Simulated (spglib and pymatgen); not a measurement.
Space group P-1 (No. 2); a = 7.713 Å, b = 9.465 Å, c = 9.566 Å, α = 109.19°, β = 96.95°, γ = 106.93°

```json
[
 {"atom": "Pr", "site": "2i", "symmetry": "1", "x": "0.1301", "y": "0.0505", "z": "0.7555"},
 {"atom": "Pr", "site": "2i", "symmetry": "1", "x": "0.3772", "y": "0.1511", "z": "0.1948"},
 {"atom": "Pr", "site": "2i", "symmetry": "1", "x": "0.9730", "y": "0.2960", "z": "0.0949"},
 {"atom": "Ru", "site": "1a", "symmetry": "-1", "x": "0.0000", "y": "0.0000", "z": "0.0000"},
 {"atom": "Br", "site": "2i", "symmetry": "1", "x": "0.8049", "y": "0.2626", "z": "0.3575"},
 {"atom": "Br", "site": "2i", "symmetry": "1", "x": "0.3612", "y": "0.4700", "z": "0.2827"},
 {"atom": "Br", "site": "2i", "symmetry": "1", "x": "0.2538", "y": "0.0801", "z": "0.4557"},
 {"atom": "Br", "site": "2i", "symmetry": "1", "x": "0.4480", "y": "0.8239", "z": "0.0797"},
 {"atom": "Br", "site": "2i", "symmetry": "1", "x": "0.0968", "y": "0.3737", "z": "0.8322"}
]
```

Q: List all atoms of the conventional cell.

A: 17 atoms, in fractional coordinates:

```csv
atom,x,y,z
Pr,0.1301,0.0505,0.7555
Pr,0.8699,0.9495,0.2445
Pr,0.3772,0.1511,0.1948
Pr,0.6228,0.8489,0.8052
Pr,0.0270,0.7040,0.9051
Pr,0.9730,0.2960,0.0949
Ru,0.0000,0.0000,0.0000
Br,0.1951,0.7374,0.6425
Br,0.8049,0.2626,0.3575
Br,0.3612,0.4700,0.2827
Br,0.6388,0.5300,0.7173
Br,0.2538,0.0801,0.4557
Br,0.7462,0.9199,0.5443
Br,0.4480,0.8239,0.0797
Br,0.5520,0.1761,0.9203
Br,0.0968,0.3737,0.8322
Br,0.9032,0.6263,0.1678
```

Coordinates from mp-570902 of the Materials Project (computed, not measured). By spglib and pymatgen, symprec 0.01 Å.
